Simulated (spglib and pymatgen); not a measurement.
```cif
data_Al12Ge16Nd8
_chemical_formula_sum 'Nd8 Al12 Ge16'
_space_group_name_H-M_alt 'Cmce'
_space_group_IT_number 64
_space_group_name_Hall '-C 2ac 2'
_cell_length_a 5.92380
_cell_length_b 15.21118
_cell_length_c 8.18594
_cell_angle_alpha 90.000
_cell_angle_beta 90.000
_cell_angle_gamma 90.000
loop_
_space_group_symop_operation_xyz
  'x, y, z'
  '-x, -y, -z'
  '-x+1/2, -y, z+1/2'
  'x+1/2, y, -z+1/2'
  'x, -y, -z'
  '-x, y, z'
  '-x+1/2, y, -z+1/2'
  'x+1/2, -y, z+1/2'
  'x+1/2, y+1/2, z'
  '-x+1/2, -y+1/2, -z'
  '-x, -y+1/2, z+1/2'
  'x, y+1/2, -z+1/2'
  'x+1/2, -y+1/2, -z'
  '-x+1/2, y+1/2, z'
  '-x, y+1/2, -z+1/2'
  'x, -y+1/2, z+1/2'
loop_
_atom_site_label
_atom_site_type_symbol
_atom_site_symmetry_multiplicity
_atom_site_Wyckoff_symbol
_atom_site_fract_x
_atom_site_fract_y
_atom_site_fract_z
_atom_site_occupancy
Nd1 Nd 8 f 0.00000 0.38503 0.07977 1
Al1 Al 4 a 0.00000 0.00000 0.00000 1
Al2 Al 8 e 0.25000 0.21798 0.25000 1
Ge1 Ge 8 e 0.25000 0.04873 0.25000 1
Ge2 Ge 8 f 0.00000 0.31493 0.44779 1
```

### Question
Do the factor-group analysis of the Γ-point phonons.

### Answer
Point group mmm, 18 atoms in the primitive cell, 54 modes. Γ = 6Ag + 6B1g + 4B2g + 8B3g + 5Au + 10B1u + 8B2u + 7B3u. Acoustic: B1u + B2u + B3u. IR active: 9B1u + 7B2u + 6B3u. Raman active: 6Ag + 6B1g + 4B2g + 8B3g. Silent: 5Au. (Labels as in phonopy's character tables, standard setting.)

### Question
Can this crystal be polar, piezoelectric or chiral, and how many independent tensor components has it?

### Answer
- Point group = mmm
- Centre of inversion = yes
- Chiral (Sohncke) group = no
- Spontaneous polarisation = forbidden
- Dielectric tensor = 3 independent; non-zero ε11, ε22, ε33
- Piezoelectric tensor = all zero
- Elastic tensor = 9 independent; non-zero C11, C12, C13, C22, C23, C33, C44, C55, C66

(Cartesian frame: a along x, b in the xy plane; Voigt indices.)

Coordinates from mp-1179976 of the Materials Project (computed, not measured). Analysis: spglib and pymatgen, 0.01 Å.
